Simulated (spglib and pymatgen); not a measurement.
## Er6Ni20P13: a form to analyse

Space group P-6 (No. 174); a = 12.528 Å, b = 12.528 Å, c = 3.711 Å, α = 90.00°, β = 90.00°, γ = 120.00°

```csv
atom,site,symmetry,x,y,z
Er,3j,m..,0.6153,0.1376,0.0000
Er,3k,m..,0.0513,0.1961,0.5000
Ni,3j,m..,0.1372,0.5750,0.0000
Ni,1f,-6..,0.6667,0.3333,0.5000
Ni,3k,m..,0.2555,0.5156,0.5000
Ni,1a,-6..,0.0000,0.0000,0.0000
Ni,3j,m..,0.3541,0.1048,0.0000
Ni,3k,m..,0.0157,0.4196,0.5000
Ni,3k,m..,0.3119,0.2326,0.5000
Ni,3j,m..,0.2545,0.3469,0.0000
P,3k,m..,0.4708,0.1911,0.5000
P,3k,m..,0.0536,0.6191,0.5000
P,3j,m..,0.1954,0.1436,0.0000
P,3j,m..,0.0980,0.3830,0.0000
P,1c,-6..,0.3333,0.6667,0.0000
```

Primitive lattice vectors (Å):
```
12.5276   0.0000   0.0000
-6.2638  10.8492   0.0000
 0.0000   0.0000   3.7111
```

Task: Give the reciprocal lattice vectors (with 2π) and the volume of the Brillouin zone.

Result: rows in 1/Å:
```
0.5015  0.2896  0.0000
0.0000  0.5791  0.0000
0.0000  0.0000  1.6931
```

Zone volume 0.4918 Å⁻³.

Task: Reduce the Γ-centred 4×4×10 Monkhorst–Pack mesh by symmetry and time reversal: how many points are left?

Result: 24 of 160.

Structure: Materials Project mp-1213358, relaxed with DFT. (spglib and pymatgen; tolerance 0.01 Å.)
